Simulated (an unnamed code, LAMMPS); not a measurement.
# A frame of ionic liquid Pyr13+ Br- with water on LiF(100) from 300 K (320 atoms): taking the cell apart, part 3 of 3

Aim: the interaction energy between the two parts of a frame of ionic liquid Pyr13+ Br- with water on LiF(100) from 300 K (320 atoms).

unnamed code; Kohn-Sham DFT, PBE+D4, PAW (set soft_2), plane waves.

The cell: 64 Li, 64 F, 48 C, 6 N, 124 H, 8 O and 6 Br. The network of contacts between molecules at the start is that of the classical potential that made the cell. Only the Γ point is sampled, in a cell whose shortest periodic width is 12 Å. The liquid is relaxed first.

So far. Step 3 (Relaxation): The relaxation converged after 14 steps, 10.3 eV below its start, with a largest force component of 0.072 eV/Å. Step 6 (The upper part alone): The whole (-102629.550 eV) less the lower (-65028.864 eV) and the upper part (-37594.000 eV) leaves -6.686 eV.

## 8. Lower part, r2SCAN+rVV10

Level of this step: Kohn-Sham DFT, r2SCAN+rVV10, PAW (set soft_2), plane waves (unnamed code).

A part alone at that level.

The input, input.yaml:

```yaml
crystal:
  lattice:
    - [16.12, 0.0, 0.0]
    - [0.0, 16.12, 0.0]
    - [0.0, 0.0, 11.89937]
  atoms:
    [... the 128 atom lines of step 5 ...]
kpoints:
  mp_grid: { grid: [1, 1, 1] }
hamiltonian:
  xc: r2scan
  dispersion: rvv10
scf:
  occupations: { method: fermi_dirac, width: 0.05 }
output:
  forces: true
```

Started as:

```console
dft run input.yaml --threads 8 --pin off --max-ram 15872MiB --backend cpu --events-out ev --progress --plain --runs-dir out
```

Numbers of over 12 decimals in the logs are rounded to 6 here.

The program printed:

```text
[...]
Crystal: 128 atoms, lattice volume = 3092.104 Å³
Basis set: ecut = 500 eV, 78591 PW (Γ), exchange–correlation on 540×540×400 points (64 copies of the dense FFT grid, shifted against one another)
Bands: 448, of which v1, the nominal top of the filled ones, is band 320 counted from 1 (319 counted from 0)
Symmetry: 1 space group operations
[...]
k-points: 1
[... 3 lines on functional and potentials left out ...]
rVV10 density: all electrons in the spheres
[...]
SCF iter   1: F=—  HF=-65123.074536 eV  |F-HF|=—  |Δ(HF+E_count)|=         —  Δρ=5.18e-3  dr2=8.11e-1  dr2_τ=1.97e0  ethr=1.77e-3  ⟨swp⟩=5.0  Hψ=1726  notcnv=0  defer=108
[...]
SCF iter   8: F=-65126.056345 eV  HF=-65126.056345 eV  |F-HF|=6.11e-10  |Δ(HF+E_count)|=   2.15e-7  Δρ=7.47e-7  dr2=1.07e-8  dr2_τ=1.25e-9  ethr=1.56e-11  ⟨swp⟩=4.0  Hψ=1043  notcnv=0
SCF 1 converged in 8 iterations: F = -65126.056345 eV  dr2 = 1.07e-8
[...]
SCF converged after 8 iterations
Free energy (F): -65126.056345 eV
[...]
Internal energy: -65126.056345 eV  (E = F + TS)
E sigma→0 (E₀):  -65126.056345 eV
Fermi energy:    -1.274753 eV
[...]
Σ components = -65126.056345   (vs F -65126.056345, Δ=0.00e0)
--- Forces (eV/Å), atoms counted from 1 ---
  atom   1  Li    -0.01862048    -0.07641610     0.44960706
  atom   2  F     -0.06511354     0.19830741    -0.32071616
  atom   3  Li     0.01467586    -0.03707280     0.19852109
  atom   4  F     -0.10718886    -0.02667826    -0.52787512
[...]
atom 128  F      0.07104858     0.09263877     0.14016421
  max |Σ_I F_I| component: 1.84e-3 eV/Å
```

Wall time 3.2 min (8 threads of Intel Xeon at 2.70GHz, shared host); peak memory 10 GiB.

## 9. Upper part, r2SCAN+rVV10

A part alone at that level.

Changes to input.yaml since step 8:

```diff
@@ -6,3 +6,3 @@
   atoms:
-    [... the 128 atom lines of step 5 ...]
+    [... the 192 atom lines of step 6 ...]
 kpoints:
```

The program printed:

```text
[...]
Crystal: 192 atoms, lattice volume = 3092.104 Å³
Basis set: ecut = 500 eV, 78591 PW (Γ), exchange–correlation on 540×540×400 points (64 copies of the dense FFT grid, shifted against one another)
Bands: 410, of which v1, the nominal top of the filled ones, is band 218 counted from 1 (217 counted from 0)
Symmetry: 1 space group operations
[...]
k-points: 1
[...]
rVV10 density: all electrons in the spheres
[...]
SCF iter   1: F=—  HF=-37678.445469 eV  |F-HF|=—  |Δ(HF+E_count)|=         —  Δρ=5.17e-3  dr2=1.57e0  dr2_τ=1.19e1  ethr=1.77e-3  ⟨swp⟩=6.0  Hψ=1994  notcnv=0  defer=118
[...]
SCF iter   9: F=-37675.190453 eV  HF=-37675.190453 eV  |F-HF|=2.48e-8  |Δ(HF+E_count)|=   1.74e-7  Δρ=1.01e-6  dr2=2.23e-8  dr2_τ=3.24e-9  ethr=2.29e-11  ⟨swp⟩=5.0  Hψ=1013  notcnv=0
SCF 1 converged in 9 iterations: F = -37675.190453 eV  dr2 = 2.23e-8
[...]
SCF converged after 9 iterations
Free energy (F): -37675.190453 eV
[...]
Internal energy: -37675.190453 eV  (E = F + TS)
E sigma→0 (E₀):  -37675.190453 eV
Fermi energy:    0.108098 eV
[...]
Σ components = -37675.190453   (vs F -37675.190453, Δ=0.00e0)
--- Forces (eV/Å), atoms counted from 1 ---
  atom   1  C     -0.07588963     0.01230920     0.13919646
  atom   2  C      0.12541283     0.07203837    -0.01069642
  atom   3  C     -0.09566410    -0.07828505     0.01409588
  atom   4  N     -0.01251639    -0.06002077    -0.07165712
[...]
atom 192  Br    -0.00482195    -0.07456427    -0.07811070
  max |Σ_I F_I| component: 2.99e-4 eV/Å
```

Run time: 3.6 min. Hardware: 8 threads; peak memory 11 GiB.

At this level the whole less its parts is -8.338 eV.

## 10. Whole cell, r2SCAN+D4

The three cells are solved again with another functional, at the same geometry, to see how much of the binding hangs on it.

This step: Kohn-Sham DFT, r2SCAN+D4, PAW (set soft_2), plane waves.

Input and log are left out; they have the form of those shown for this kind of step.

Wall time 1.9 min (8 threads of Intel Xeon at 2.70GHz, shared host); peak memory 10 GiB; 14 min of CPU time.

## 11. Lower part, r2SCAN+D4

A part alone at that level.

Input and log are left out; they have the form of those shown for this kind of step.

The job ended after 60 s (8 threads of Intel Xeon at 2.70GHz, shared host; peak memory 8.1 GiB; 7 min of CPU time).

## 12. Upper part, r2SCAN+D4

A part alone at that level.

Input and log are left out; they have the form of those shown for this kind of step.

Run time: 61 s. Hardware: 8 threads of Intel Xeon at 2.70GHz, shared host; peak memory 8.2 GiB.

At this level the whole less its parts is -7.463 eV.

## 13. Whole cell, PBE

The three cells are solved again with another functional, at the same geometry, to see how much of the binding hangs on it.

This step: Kohn-Sham DFT, PBE, PAW (set soft_2), plane waves.

Input and log are left out; they have the form of those shown for this kind of step.

It took 52 s on 8 threads of Intel Xeon at 2.70GHz, shared host; peak memory 5.6 GiB; 6 min of CPU time.

## 14. Lower part, PBE

A part alone at that level.

Input and log are left out; they have the form of those shown for this kind of step.

Elapsed: 22 s, on 8 threads of Intel Xeon at 2.70GHz, shared host; peak memory 3.8 GiB; 2.5 min of CPU time.

## 15. Upper part, PBE

A part alone at that level.

Input and log are left out; they have the form of those shown for this kind of step.

Elapsed: 19 s, on 8 threads of Intel Xeon at 2.70GHz, shared host; peak memory 3.8 GiB.

At this level the whole less its parts is -3.021 eV.

## 16. Interaction energy

Whole cell less its two parts, each frozen at the geometry of the whole and solved in the same cell with the same functional, so that energy zeros cancel. The upper part is 'liquid' and the lower part 'solid'. The nearest atoms of the two parts stand 1.69 Å apart. The face is 259.9 Å², and the periodic stack holds two interfaces.

```tsv
functional	interaction energy (eV)	of it, the added dispersion term (eV)	per area (meV/Å²)	per area (J/m²)	per atom of the upper part (meV)
PBE+D4	-6.686	-3.665	-12.9	-0.21	-34.8
r2SCAN+rVV10	-8.338	-	-16.0	-0.26	-43.4
r2SCAN+D4	-7.463	-2.151	-14.4	-0.23	-38.9
PBE	-3.021	-	-5.8	-0.09	-15.7
```

## 17. Levels of whole and parts

```tsv
cell	gap (eV)	vacuum level at the upper face, over the highest filled level, or over E_F where no gap is given (eV)	moment (μB)
whole	4.19	-	no spin
lower part	5.90	-	no spin
upper part	3.05	-	no spin
```

A dash marks a cell without a clear gap, or without a flat potential in the vacuum.

## 18. Outcome

The parts bind with 12.9 meV/Å² (6.69 eV for the cell) at the level PBE+D4. The added dispersion term contributes -3.665 eV, the functional itself -3.021 eV. At this one geometry the functionals range from -16.0 (r2SCAN+rVV10) to -5.8 meV/Å² (PBE). On the run's k-points the gap of the whole, 4.19 eV, lies 1.1 eV over the smaller of the parts'.

**Limits.** The functionals run at their own default cutoffs. The parts are frozen, so the energy of their deformation isn't counted.

The DFT runs together took 33 min of wall time.

[Logs are printed without paths, hosts, clocks, repeated set-up lines and the standing remarks that a program may print on its own settings, such as how far it seeks lower states.]

[Hosts, paths, dates, database ids (printed as entryN), source tags and the programs' standing remarks are cut or masked in the printed files.]
